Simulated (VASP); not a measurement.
## MgO (Periclase): NMR shieldings

What are the shielding tensors of MgO (Periclase)? The cell is of the rock-salt type, one of the forms listed for this formula, which need not be the common one. The start is a cell from a database of measured crystal structures.

Main program and level: VASP 6.6.1; PBE; plane waves and PAW (Mg, O), in the first sound run; inputs show where later runs differ.

This is a report of a sequence of runs, with most program output left out.

The database entry behind the starting cell differs from later determinations by our own check (about 0.1 % long), so it need not match the best structure at ambient conditions.

## 1. Set-up

Symmetry: Fm-3m, No. 225, cubic system. Conventional cell: a = 4.217 Å, b = 4.217 Å, c = 4.217 Å, α = 90.00°, β = 90.00°, γ = 90.00°. Nearest to Mg lie 6 O at 2.11 Å. Nearest to O lie 6 Mg at 2.11 Å. Farther neighbours and most contacts between anions are not listed.

Coordinates:

```cif
data_structure
_symmetry_space_group_name_H-M 'Fm-3m'
_symmetry_Int_Tables_number 225
_cell_length_a 4.2170
_cell_length_b 4.2170
_cell_length_c 4.2170
_cell_angle_alpha 90.000
_cell_angle_beta 90.000
_cell_angle_gamma 90.000
_cell_volume 74.99
loop_
_atom_site_label
_atom_site_type_symbol
_atom_site_symmetry_multiplicity
_atom_site_Wyckoff_symbol
_atom_site_fract_x
_atom_site_fract_y
_atom_site_fract_z
_atom_site_occupancy
Mg1 Mg 4 a 0.00000 0.00000 0.00000 1
O1 O 4 b 0.50000 0.00000 0.00000 1
```

## 2. Ground state

A ground-state run shows first whether the cell has a gap, which the next steps need; its size sets how fine their mesh has to be.

Input file INCAR:

```
SYSTEM = MgO
PREC = Accurate
ENCUT = 520
EDIFF = 1E-07
NELM = 100
ISMEAR = 0
SIGMA = 0.01
LREAL = .FALSE.
ALGO = Normal
GGA = PE
NBANDS = 10
LORBIT = 11
LWAVE = .FALSE.
LCHARG = .FALSE.
KPAR = 4
```

Input file POSCAR:

```
MgO
1.0
    0.0000000000      2.1085000000      2.1085000000
    2.1085000000      0.0000000000      2.1085000000
    2.1085000000      2.1085000000      0.0000000000
Mg O
1 1
Direct
    0.0000000000      0.0000000000      0.0000000000
    0.5000000000      0.5000000000      0.5000000000
```

Input file KPOINTS:

```
Automatic mesh
0
Gamma
8 8 8
0 0 0
```

The projector-augmented-wave data sets are Mg and O (PBE family, release 64).

Launch:

```sh
mpirun -np 4 vasp_std
```

Wall time 1.6 s (4 MPI ranks of Intel Xeon 6975P-C (Granite Rapids), shared host); peak memory 0.49 GiB.

The gap is read on the k-mesh alone, so it is an upper bound where the band edges lie off the mesh.

Numbers from this step:

```
free energy (TOTEN)            : -11.91 eV
Fermi energy                   : 3.216 eV
pressure                       : 3.364 GPa
gap on the k-mesh              : 4.692 eV
least direct gap on the k-mesh : 4.692 eV
```

The cell has a gap of 4.69 eV on this mesh and a pressure of +3.4 GPa, which holds the misfit of the given cell and coordinates with this functional, and any error of cutoff, mesh and data sets.

## 3. Shielding tensors

This step: chemical shifts by linear response (GIPAW), PBE; plane waves and PAW (Mg, O) (VASP 6.6.1).

LCHIMAG computes the induced currents by linear response. It needs tightly converged orbitals and a cutoff well above the default; LEFG adds the field gradients at no cost.

Input file INCAR:

```
SYSTEM = MgO
PREC = Accurate
ENCUT = 560
EDIFF = 1E-09
NELM = 100
ISMEAR = 0
SIGMA = 0.01
LREAL = .FALSE.
ALGO = Normal
GGA = PE
NBANDS = 10
LWAVE = .FALSE.
LCHARG = .FALSE.
KPAR = 4
LCHIMAG = .TRUE.
LEFG = .TRUE.
DQ = 0.001
ICHIBARE = 1
LNMR_SYM_RED = .TRUE.
```

POSCAR is that of step 2.

KPOINTS is that of step 2.

Launch:

```sh
mpirun -np 4 vasp_std
```

It took 14 s on 4 MPI ranks; peak memory 0.62 GiB; 53 s of CPU time.

Numbers from this step:

```
Fermi energy                   : 3.215 eV
pressure                       : 3.263 GPa
gap on the k-mesh              : 4.693 eV
least direct gap on the k-mesh : 4.693 eV
```

Valence and core; the G = 0 term is that of a spherical sample. NMR shielding, by row:

```
atom  isotropic shielding (ppm)  span (ppm)  skew  isotropic shielding without the G = 0 term (ppm)
 Mg1                      552.6           0     -                                             540.8
  O2                      199.7           0     -                                             187.9
```

Ordered as |Vzz| ≥ |Vxx| ≥ |Vyy|, the program's way. Electric field gradients, by row:

| atom | Vxx (V/Å²) | Vyy (V/Å²) | Vzz (V/Å²) | asymmetry |
| --- | --- | --- | --- | --- |
| Mg1 | 0 | 0 | 0 | - |
| O2 | 0.002 | 0.002 | -0.004 | - |

## 4. Another functional

This step: chemical shifts by linear response (GIPAW), PBEsol; plane waves and PAW (Mg, O) (VASP 6.6.1).

The functional is changed, to see how much the shieldings depend on it.

INCAR: that of step 3 with these lines changed.

```diff
@@ -9,3 +9,3 @@
 ALGO = Normal
-GGA = PE
+GGA = PS
 NBANDS = 10
```

POSCAR is that of step 3.

KPOINTS is that of step 3.

Launch:

```sh
mpirun -np 4 vasp_std
```

The job ended after 14 s (4 MPI ranks; peak memory 0.62 GiB; 54 s of CPU time).

The PAW data sets were made with PBE, which is usual practice but a small mismatch for other functionals.

Numbers from this step:

* free energy (TOTEN): -12.51 eV
* Fermi energy: 3.098 eV
* pressure: -0.9071 GPa
* gap on the k-mesh: 4.601 eV
* least direct gap on the k-mesh: 4.601 eV

Valence and core; the G = 0 term is that of a spherical sample. NMR shielding, by row:

```
atom  isotropic shielding (ppm)  span (ppm)  skew  isotropic shielding without the G = 0 term (ppm)
 Mg1                      551.3           0     -                                             539.4
  O2                      192.2           0     -                                             180.2
```

Ordered as |Vzz| ≥ |Vxx| ≥ |Vyy|, the program's way. Electric field gradients, by row:

```csv
atom,Vxx (V/Å²),Vyy (V/Å²),Vzz (V/Å²),asymmetry
Mg1,0,0,0,-
O2,0.002,0.002,-0.004,-
```

Against the first shielding run the largest change is -7.6 ppm, on O2.

## 5. Summary

This step: chemical shifts by linear response (GIPAW), PBE, PBEsol; plane waves and PAW (VASP 6.6.1).

Derived from the runs above.

Isotropic shieldings. Cost is wall time times ranks on a shared host. Shieldings by setting:

```csv
run,ENCUT (eV),k mesh,"Mg1, Wyckoff letter a (ppm)","O2, Wyckoff letter b (ppm)",cost (core minutes)
first shielding run,560,8x8x8,552.6,199.7,0.92
another functional,560,8x8x8,551.3,192.2,0.93
```

## 6. Summary of results

| Property | Result |
| --- | --- |
| Mg, isotropic shielding | 552.6 ppm |
| O, isotropic shielding | 199.7 ppm |

**Reading.** At PBE, in the first shielding run, the isotropic shieldings are Mg 552.6 ppm; O 199.7 ppm. In the first shielding run all tensors are isotropic to 0.5 ppm, as the cubic site symmetry asks. In the undistorted cell the field gradients vanish by symmetry; what its table shows is numerical noise. Against the first shielding run, the one with another functional moves the shieldings by at most 7.6 ppm. Shifts were not obtained, since a shift is the shielding of a reference compound, computed alike, less these values. The G = 0 term is the part set by the sample's shape, taken here for a sphere. No finer mesh was run, so convergence in it isn't shown. VASP's guide advises LASPH and NLSPLINE for shieldings, which this input doesn't set; the effect wasn't tested. Where the functional isn't the one that the data sets were made with, the shieldings hold that mismatch too. The cell is of the rock-salt type, one of the forms listed for this formula, which need not be the common one. The given cell is kept, although it stands at +3.3 GPa at PBE and ENCUT = 560 eV, which holds the mismatch of the given cell with this functional, any error of the entry itself and any basis-set error.

[Lines on the potential files, build, host, timing and source positions are cut from VASP's logs without a mark.]

[Logs are printed without paths, hosts, clocks, repeated set-up lines and the standing remarks that a program may print on its own settings, such as how far it seeks lower states.]

[Hosts, paths, dates, database ids (printed as entryN), source tags and the programs' standing remarks are cut or masked in the printed files.]
